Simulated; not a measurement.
Output of an unnamed-code run (abridged):

```
WARN dft: RAYON_NUM_THREADS=1 ignored (pool sized by the plan → 1); use --threads N
Pseudopotentials: kind: paw
Pseudopotential: B, paw, valence charge 3
Pseudopotential: N, paw, valence charge 5
Crystal: 2 atoms, lattice volume = 11.634 Å³
Basis set: ecut = 420.4159175005146 eV, 259 PW (Γ), exchange–correlation on 36×36×36 points (8 copies of the dense FFT grid, shifted against one another)
Bands: 8, of which v1, the nominal top of the filled ones, is band 4 counted from 1 (3 counted from 0)
Symmetry: 24 space group operations
Space group: F-43m (ITA 216), of the structure as read, at distance tolerance 2.3e-5 Å
k-points: 72 of 1728 (time reversal used)
Initial density: superposition of atomic densities (chi_scale 0.1, normalization cell, long waves kept (reshape's long-wave potential 0.00 eV rms))
Initial wavefunctions: pseudopotential atomic-orbital guess
Eigensolver: davidson
Functional: x = pbe(κ = 0.804, μ = 0.2195149727645171), c = pbe(β = 0.06672455060314922)
SCF iter   1: F=—  HF=-542.948723 eV  |F-HF|=—  |Δ(HF+E_count)|=         —  Δρ=1.49e-1  dr2=2.07e0  ethr=3.10e-3  ⟨swp⟩=4.6  Hψ=3687  notcnv=0
all-band conjugate gradients solve this SCF's bands
preconditioner: auto → none
SCF iter   2: F=—  HF=-542.328150 eV  |F-HF|=—  |Δ(HF+E_count)|=   6.21e-1  Δρ=6.47e-2  dr2=2.65e-1  ethr=3.10e-3  ⟨swp⟩=2.0  Hψ=1710  notcnv=0
SCF iter   3: F=—  HF=-542.276276 eV  |F-HF|=—  |Δ(HF+E_count)|=   5.19e-2  Δρ=2.33e-2  dr2=3.75e-2  ethr=3.10e-3  ⟨swp⟩=3.0  Hψ=1067  notcnv=0
SCF iter   4: F=—  HF=-542.272931 eV  |F-HF|=—  |Δ(HF+E_count)|=   3.34e-3  Δρ=3.04e-3  dr2=3.73e-4  ethr=4.69e-4  ⟨swp⟩=3.0  Hψ=1152  notcnv=0
SCF iter   5: F=—  HF=-542.273077 eV  |F-HF|=—  |Δ(HF+E_count)|=   1.46e-4  Δρ=2.76e-4  dr2=4.26e-6  ethr=4.67e-6  ⟨swp⟩=3.0  Hψ=1052  notcnv=0
SCF iter   6: F=—  HF=-542.273077 eV  |F-HF|=—  |Δ(HF+E_count)|=   3.72e-7  Δρ=1.89e-5  dr2=1.00e-8  ethr=1.25e-9  ⟨swp⟩=4.1  Hψ=3291  notcnv=0
SCF iter   7: F=-542.273077 eV  HF=-542.273077 eV  |F-HF|=1.94e-10  |Δ(HF+E_count)|=   2.06e-8  Δρ=1.98e-6  dr2=3.90e-10  ethr=1.25e-10  ⟨swp⟩=1.2  Hψ=1739  notcnv=0
SCF 1 converged in 7 iterations: F = -542.273077 eV  dr2 = 3.90e-10
SCF converged after 7 iterations
Free energy (F): -542.273077 eV
Harris-Foulkes:  -542.273077 eV  (|F-HF|=1.94e-10)
Internal energy: -542.273077 eV  (E = F + TS)
E sigma→0 (E₀):  -542.273077 eV
Fermi energy:    13.654052 eV
--- Per-component energies (eV) ---
  E_band       = 27.697179
  E_kinetic    = 184.533291
  E_local      = -157.293625  (includes V_loc(G=0)·N_el)
  E_nonlocal   = 42.241671
  E_hartree    = 48.636831
  E_xc         = -93.445526
  E_vxc        = -115.575708  (∫ρ·V_xc dr)
  E_paw        = -206.760972  (= ΣΔE_a)
  E_vpaw       = -23.482777  (= ΣTr[D̂ρ^β])
  E_aug_tail   = 0.000932  (compensation charges beyond the density's cutoff)
  E_ewald      = -360.185678
  E_smearing   = -0.000000  (= −TS)
  E_closure    = -0.000000  (closes the sum)
  Σ components = -542.273077   (vs F -542.273077, Δ=0.00e0)
--- Forces (eV/Å), atoms counted from 1 ---
  atom   1  B      0.00000000    -0.00000000    -0.00000000
  atom   2  N     -0.00000000     0.00000000     0.00000000
  max |Σ_I F_I| component: 5.55e-16 eV/Å
--- Stress (GPa, compression-positive) ---
        8.719145       0.000000      -0.000000
        0.000000       8.719145       0.000000
       -0.000000       0.000000       8.719145
  P = ⅓ Tr σ = 8.7191 GPa (87.191 kbar)
  The stress holds the Pulay correction. Without it, at fixed plane waves, as pw.x and ABINIT print it: P = 8.1113 GPa
--- Band table (eV; the first three rows and the last of 72) ---
  k-point 0: bands = ["-8.9918", "11.4126", "11.4126", "11.4126", "20.3102", "20.3102", "20.3102", "21.9795"]
  k-point 1: bands = ["-8.8205", "10.4922", "11.2297", "11.2297", "20.5379", "20.5888", "20.5888", "22.5349"]
  k-point 2: bands = ["-8.3130", "8.3699", "10.7825", "10.7825", "20.8828", "21.2348", "21.2348", "23.8530"]
  k-point 71: bands = ["-2.9915", "3.7616", "4.3363", "4.8039", "21.0823", "24.8878", "26.0097", "26.3059"]
```

The structure:

```
CELL_PARAMETERS angstrom
      0.00000     1.79846     1.79846
      1.79846     0.00000     1.79846
      1.79846     1.79846     0.00000
ATOMIC_POSITIONS crystal
  B  0.00000 0.00000 0.00000
  N  0.25000 0.25000 0.25000
```

Problem. What input produced this log?

Solution. Other spellings and defaults could give the same log, and not every line can be read from it. The input that was run (DFT, PBE, plane waves, PAW files):

Input for the unnamed code:
```yaml
# BN
crystal:
  lattice:
    - [0.000000, 1.798462, 1.798462]
    - [1.798462, 0.000000, 1.798462]
    - [1.798462, 1.798462, 0.000000]
  atoms:
    - { symbol: B, position: [0.000000, 0.000000, 0.000000] }
    - { symbol: N, position: [0.250000, 0.250000, 0.250000] }
basis:
  ecutwfc: 30.9 Ry
kpoints:
  mp_grid: { grid: [12, 12, 12] }
hamiltonian:
  xc: pbe
  pseudopotentials: { paw: { folder: ./paw }, kind: paw }
scf:
  occupations: { method: fermi_dirac, width: 0.0015 Ry }
output:
  forces: true
  eigenvalues: true
  stress: true
```

The starting cell has typed, rounded lattice constants, without a prior relaxation at this level. Its lattice was rescaled by up to half a per cent. With a pressure of about 9 GPa the cell is away from its equilibrium volume at this level. The unnamed code's pressure includes its estimate of the finite-basis (Pulay) stress. Without the estimate this run gives 8.11 GPa.

The unnamed code is a quantum-chemistry and plane-wave program.
